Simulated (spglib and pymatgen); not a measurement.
```cif
data_Cu6Ga2
_chemical_formula_sum 'Ga2 Cu6'
_space_group_name_H-M_alt 'I4/mmm'
_space_group_IT_number 139
_space_group_name_Hall '-I 4 2'
_cell_length_a 3.63338
_cell_length_b 3.63338
_cell_length_c 7.35802
_cell_angle_alpha 90.000
_cell_angle_beta 90.000
_cell_angle_gamma 90.000
loop_
_atom_site_label
_atom_site_type_symbol
_atom_site_symmetry_multiplicity
_atom_site_Wyckoff_symbol
_atom_site_fract_x
_atom_site_fract_y
_atom_site_fract_z
_atom_site_occupancy
Ga1 Ga 2 a 0.00000 0.00000 0.00000 1
Cu1 Cu 4 d 0.00000 0.50000 0.25000 1
Cu2 Cu 2 b 0.00000 0.00000 0.50000 1
```

Task: How many optical modes are there at Γ, of which symmetry, and which show in IR and Raman spectra?

Result: Point group 4/mmm, 4 atoms in the primitive cell, 12 modes. Γ = B1g + Eg + 3A2u + 3Eu. Acoustic: A2u + Eu. IR active: 2A2u + 2Eu. Raman active: B1g + Eg. Silent: none. (Labels as in phonopy's character tables, standard setting.)

Task: Which tensor components does the point group allow?

Result: 
```
Quantity                                                                                Value
------------------------  -------------------------------------------------------------------
Point group                                                                             4/mmm
Centre of inversion                                                                       yes
Chiral (Sohncke) group                                                                     no
Spontaneous polarisation                                                            forbidden
Dielectric tensor                                       2 independent; non-zero ε11, ε22, ε33
Piezoelectric tensor                                                                 all zero
Elastic tensor            6 independent; non-zero C11, C12, C13, C22, C23, C33, C44, C55, C66
```

(Cartesian frame: a along x, b in the xy plane; Voigt indices.)

Structure: Materials Project mp-1184001, relaxed with DFT. Analysis: spglib and pymatgen, 0.01 Å.
